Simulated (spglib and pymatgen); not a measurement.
Space group P-1 (No. 2); a = 5.4836 Å, b = 6.6417 Å, c = 7.6715 Å, α = 108.58°, β = 95.52°, γ = 104.96°

```json
[
 {"atom": "K", "site": "2i", "symmetry": "1", "x": "0.2852", "y": "0.6833", "z": "0.2733"},
 {"atom": "Co", "site": "1a", "symmetry": "-1", "x": "0.0000", "y": "0.0000", "z": "0.0000"},
 {"atom": "H", "site": "2i", "symmetry": "1", "x": "0.8860", "y": "0.0163", "z": "0.2856"},
 {"atom": "Se", "site": "2i", "symmetry": "1", "x": "0.6432", "y": "0.2869", "z": "0.2258"},
 {"atom": "O", "site": "2i", "symmetry": "1", "x": "0.6236", "y": "0.1080", "z": "0.3380"},
 {"atom": "O", "site": "2i", "symmetry": "1", "x": "0.2620", "y": "0.4500", "z": "0.6335"},
 {"atom": "O", "site": "2i", "symmetry": "1", "x": "0.3742", "y": "0.2357", "z": "0.0707"},
 {"atom": "O", "site": "2i", "symmetry": "1", "x": "0.8731", "y": "0.2598", "z": "0.0861"},
 {"atom": "O", "site": "2i", "symmetry": "1", "x": "0.0244", "y": "0.9682", "z": "0.2243"}
]
```

How many optical modes are there at Γ, of which symmetry, and which show in IR and Raman spectra?

Point group -1, 17 atoms in the primitive cell, 51 modes. Γ = 24Ag + 27Au. Acoustic: 3Au. IR active: 24Au. Raman active: 24Ag. Silent: none. (Labels as in phonopy's character tables, standard setting.)

Coordinates from mp-690515 of the Materials Project (computed, not measured). Analysis: spglib and pymatgen, 0.01 Å.
